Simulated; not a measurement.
Unnamed-code run on Rb3Br2Cl (I4/mmm, 6 atoms in the cell): self-consistent single point.

Level of theory: HSE06 (plane waves, PAW; the unnamed code).

```
CELL_PARAMETERS angstrom
     -2.37296     2.37296    10.04467
      2.37296    -2.37296    10.04467
      2.37296     2.37296   -10.04467
ATOMIC_POSITIONS crystal
  Rb 0.66364 0.66364 0.00000
  Rb 0.33636 0.33636 0.00000
  Rb 0.00000 0.00000 0.00000
  Br 0.83310 0.83310 0.00000
  Br 0.16690 0.16690 0.00000
  Cl 0.50000 0.50000 0.00000
```

Reference input (self-consistent single point, DFT, PBE0, plane waves, default PAW files): basis.ecutwfc = 420 eV; kpoints.mp_grid.grid = 3 3 3; hamiltonian.xc = pbe0; hamiltonian.pseudopotentials = {kind: paw}, with the files named one by one; scf.occupations.method = fixed. This run's input differs from it in these lines:

Input for the unnamed code:
```diff
@@ -18,3 +18,3 @@
 hamiltonian:
-  xc: pbe0
+  xc: hse06
   pseudopotentials:
```

The program printed (abridged):

```
   [... inner SCF lines left out ...]
SCF 1 stopped early in 3 iterations: F = -16458.767055 eV  dr2 = 2.26e-5
Functional: x = pbe(κ = 0.804, μ = 0.2195149727645171) + 0.25 (exact − pbe) at short range (hse, ω = 0.20786987370883472 Å⁻¹), c = pbe(β = 0.06672455060314922); HSE06 as pw.x's `hse` composes it (authors' and Libxc's form: `xc: wpbeh`)
Exchange kernel: α = 0.2500, screened, ω = 0.2079 Å⁻¹, Wigner–Seitz truncation, v(0) = 1028.8106 eV·Å³, q-mesh 3×3×3, nearest image of the exchange supercell L = 14.24 Å, pair-density grid 32×32×72, without the augmentation charges, whose exchange [...]
SCF 2 converged in 6 iterations: F = -16471.064894 eV  dr2 = 6.27e-8
hybrid outer 1: dexx = +6.419e-3 eV, tail = 1.51e-5 eV
Exchange kernel: α = 0.2500, screened, ω = 0.2079 Å⁻¹, Wigner–Seitz truncation, v(0) = 1028.8106 eV·Å³, q-mesh 3×3×3, nearest image of the exchange supercell L = 14.24 Å, pair-density grid 32×32×72, without the augmentation charges, whose exchange [...]
SCF 3 converged in 5 iterations: F = -16471.065375 eV  dr2 = 1.39e-10
hybrid outer 2: dexx = +2.341e-7 eV, tail = 6.04e-9 eV, Δε = 4.65e-4 eV (about 8.02e-6 eV left of the loop's levels), ΔF = 5.17e-4 eV/Å (tail 1.51e-4)
hybrid SCF converged: 2 outer / 11 inner (+3 warm-up), last move |dexx| = 2.34e-7 eV, tail = 6.04e-9 eV
Stability not checked (fock_operator)
Free energy (F): -16471.065375 eV
Frozen-core exchange: fock
Internal energy: -16471.065375 eV  (E = F + TS)
E sigma→0 (E₀):  -16471.065375 eV
Fermi energy:    0.553676 eV
--- Forces (eV/Å), atoms counted from 1 ---
  atom   1  Rb    -0.00000000    -0.00000000    -0.02693721
  atom   2  Rb     0.00000000    -0.00000000     0.02693721
  atom   3  Rb     0.00000000     0.00000000    -0.00000000
  atom   4  Br     0.00000000     0.00000000    -0.01324713
  atom   5  Br     0.00000000    -0.00000000     0.01324713
  atom   6  Cl    -0.00000000     0.00000000     0.00000000
--- Stress (GPa, compression-positive) ---
        1.210294       0.000000       0.000000
        0.000000       1.210294      -0.000000
        0.000000       0.000000       1.213389
  P = ⅓ Tr σ = 1.2113 GPa (12.113 kbar)
  The stress holds the Pulay correction. Without it, at fixed plane waves, as pw.x and ABINIT print it: P = 1.1913 GPa
```

The run converged, with 14 iterations in all over 3 SCF loops. Against the reference run the pressure moves little (1.18 to 1.21 GPa), the largest force stays at 0.027 eV/Å and the gap on the mesh goes from 6.441 to 5.719 eV.

The starting cell comes from a database of computed structures (which also holds hypothetical and non-ambient phases and stackings), without a prior relaxation at this level. Its lattice was rescaled by a random factor within 2.5 % of one. The unnamed code's pressure includes its estimate of the finite-basis (Pulay) stress.

Cost on one core of a shared machine: roughly 3 min.
